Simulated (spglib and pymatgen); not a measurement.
```
VCrB2
1.0
    2.92809     0.00000     0.00000
    0.00000     1.48649     3.94873
    0.00000    -1.48649     3.94873
V Cr B
1 1 2
Direct
  0.50000   0.14781   0.14781
  0.00000   0.85370   0.85370
  0.00000   0.56275   0.56275
  0.50000   0.43574   0.43574
```

Q: Give the reciprocal lattice vectors (with 2π) and the volume of the Brillouin zone.

A: rows in 1/Å:
```
 2.1458   0.0000   0.0000
 0.0000   2.1134   0.7956
 0.0000  -2.1134   0.7956
```

Zone volume 7.216 Å⁻³.

Q: How many irreducible k-points remain of a Γ-centred 15×16×16 mesh, with time reversal?

A: 584 of 3840.

Coordinates from mp-1216398 of the Materials Project (computed, not measured). (spglib and pymatgen; tolerance 0.01 Å.)
